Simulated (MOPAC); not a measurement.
MOPAC input (MNDO):

```
MNDO PRECISE GNORM=0.05 LET XYZ GEO-OK AUX(PRECISION=9) THREADS=1
AlF

Al   -0.00000000 1   -0.00000000 1   -0.68384703 1
F     0.00000000 1    0.00000000 1    0.98777904 1
```

Question: What heat of formation does the run end on?

Answer: -83.57 kcal/mol.
